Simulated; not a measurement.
This concerns the formation energy of MgO (wurtzite, P6₃mc) from the elements. Reaction: Mg (hcp) + 1/2 O2 (gas) → MgO (wurtzite). The sign is products less reactants. The value is per atom of the solid.

MgO (wurtzite, P6₃mc), 4 atoms in the cell, strained: lattice held at the given values; this is a cell whose start was taken from, or built on, an entry of a structure database, and that this text hasn't matched to a measured one, k-point mesh 10×10×6 on the run's own vectors.
```yaml
crystal:
  lattice:
    - [3.30779, 0.00000, 0.00000]
    - [-1.65389, 2.86463, 0.00000]
    - [0.00000, 0.00000, 4.98288]
  atoms:
    - { symbol: Mg, position: [0.33333, 0.66667, 0.00216] }
    - { symbol: Mg, position: [0.66667, 0.33333, 0.50216] }
    - { symbol: O, position: [0.33333, 0.66667, 0.40244] }
    - { symbol: O, position: [0.66667, 0.33333, 0.90244] }
```

Mg (hcp, P6₃/mmc), 2 atoms in the cell, k-point mesh 24×24×12 on the run's own vectors. Conventional cell: a = b = 3.195 Å, c = 5.197 Å, α = β = 90.00°, γ = 120.00°.

An isolated O2 molecule (triplet) in a box of 11 × 11 × 13 Å.

Plane-wave PAW calculations with the program, its default PAW set, cutoff 420 eV. The structures are at rest with PBE, within the held lattices; other levels are single points on them. HSE06 runs on coarser k-point meshes, mended by the PBE difference between the two meshes. Some cells are metallic or hold partly filled levels, where a hybrid on a coarse mesh is less sure. Neutral cells; Fermi-Dirac smearing of at most 0.10 eV in the solids, energies taken to zero width. The lattices are those relaxed with PBE or held as stated, so at other levels the solids can be strained, which adds to the spread. A dispersion term (D3(BJ), or D4 for r2SCAN) was computed beside these levels and is taken off wherever the name lacks it. The PAW files were made for PBE and serve at the other functionals too. Space groups of crystals are read within 0.01 Å. Static lattices, no vibrational contributions.

Question: What value does PBE give?

Answer: -2.61 eV/atom, for Mg (hcp) + 1/2 O2 (gas) → MgO (wurtzite).

Question: List the value at the remaining levels and say how far they part.

Answer: 
```
Functional  value (eV/atom)  less PBE
----------  ---------------  --------
HSE06                 -2.71     -0.10
```

The levels shown span 0.10 eV/atom, from HSE06 (-2.71) to PBE (-2.61).
